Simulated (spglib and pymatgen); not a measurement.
**ErCu(WO4)2 in P2/c**

Space group P2/c (No. 13); a = 5.0817 Å, b = 5.9845 Å, c = 10.9848 Å, α = γ = 90.00°, β = 114.71°

| atom | site | symmetry | x | y | z |
|---|---|---|---|---|---|
| Er | 2e | 2 | 0.0000 | 0.3341 | 0.2500 |
| Cu | 2f | 2 | 0.5000 | 0.7161 | 0.2500 |
| W | 4g | 1 | 0.2378 | 0.1690 | 0.9890 |
| O | 4g | 1 | 0.2687 | 0.6390 | 0.3635 |
| O | 4g | 1 | 0.1617 | 0.0896 | 0.6107 |
| O | 4g | 1 | 0.2165 | 0.3657 | 0.1122 |
| O | 4g | 1 | 0.3394 | 0.1146 | 0.4028 |

### Question
Decompose the zone-centre vibrations into irreducible representations and say which are IR or Raman active.

### Answer
Point group 2/m, 24 atoms in the primitive cell, 72 modes. Γ = 17Ag + 19Bg + 17Au + 19Bu. Acoustic: Au + 2Bu. IR active: 16Au + 17Bu. Raman active: 17Ag + 19Bg. Silent: none. (Labels as in phonopy's character tables, standard setting.)

The structure is the DFT-relaxed one (GGA, GGA+U or r2SCAN) of Materials Project entry mp-17194. By spglib and pymatgen, symprec 0.01 Å.
